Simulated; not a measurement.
## How far to go with the k-point mesh: SiS2 (C2, 6 atoms in the cell)

```
CELL_PARAMETERS angstrom
     -2.86032     4.88590     2.76048
      2.86032    -4.88590     2.76048
      2.86032     4.88590    -2.76048
ATOMIC_POSITIONS crystal
  Si 0.75906 0.75906 0.00000
  Si 0.25000 0.25000 0.00000
  S  0.88475 0.79856 0.68331
  S  0.11525 0.20144 0.31669
  S  0.61525 0.29856 0.91381
  S  0.38475 0.70144 0.08619
```

Method: PBE (plane waves, PAW).

Base settings: basis.ecutwfc = 420 eV; kpoints.mp_grid.grid = 6 6 6; hamiltonian.xc = pbe; hamiltonian.pseudopotentials = {kind: paw} (the program's default PAW files); scf.occupations.method = fermi_dirac; scf.occupations.width = 0.01 eV.

The second cell is the first with its lattice scaled by 0.98.

Only quantities that move along the ladder and can be compared are tabulated.

The starting cell comes from a database of computed structures (which also holds hypothetical and non-ambient phases and stackings), without a prior relaxation at this level. Its lattice was rescaled by up to half a per cent. One atom was moved a little off its site on purpose. In the base run, with a pressure of about 3 GPa the cell is away from its equilibrium volume at this level. In the base run, forces exceed 1 eV/Å. The program's pressure includes its estimate of the finite-basis (Pulay) stress.

```tsv
kpoints.mp_grid.grid	free energy less the last step's (meV/atom)	energy of the compressed cell less the first (meV/atom)	pressure (GPa)	largest difference of a force vector from the last step's (eV/Å)	gap on the mesh (eV)
2 2 2	9.73	53.82	3.27	0.054	3.055
3 3 3	-0.35	52.23	3.12	0.004	3.013
4 4 4	0.04	52.32	3.13	0.000	3.004
5 5 5	0.00	52.31	3.13	0.000	2.929
6 6 6	0.00	52.31	3.13	0.000	2.994
7 7 7	0.00	52.31	3.13	0.000	2.947
8 8 8	0.00	52.31	3.13	0.000	2.921
9 9 9	0.00	52.31	3.13	0.000	2.931
10 10 10	0.00	52.31	3.13	0.000	2.920
11 11 11	0.00	52.31	3.13	0.000	2.923
12 12 12	0.00	52.31	3.13	0.000	2.925
13 13 13	0.00	52.31	3.13	0.000	2.912
15 15 15	0.00	52.31	3.13	0.000	2.916
16 16 16	0.00	52.31	3.13	0.000	2.914
18 18 18	0.00	52.31	3.13	0.000	2.911
```

Coarsest kpoints.mp_grid.grid that holds the forces within 0.005 eV/Å of the last step, with all finer ones: 3 3 3; the step before is off by 0.054 eV/Å.

Coarsest kpoints.mp_grid.grid that holds the pressure within 0.1 GPa of the last step, with all finer ones: 3 3 3; the step before is off by 0.15 GPa.

Coarsest kpoints.mp_grid.grid that holds the free energy within 2 meV/atom of the last step, with all finer ones: 3 3 3; the step before is off by 9.7 meV/atom.

The gap on the mesh jumps up and down from mesh to mesh; it is no smooth measure of convergence.

Keys are those of the program.
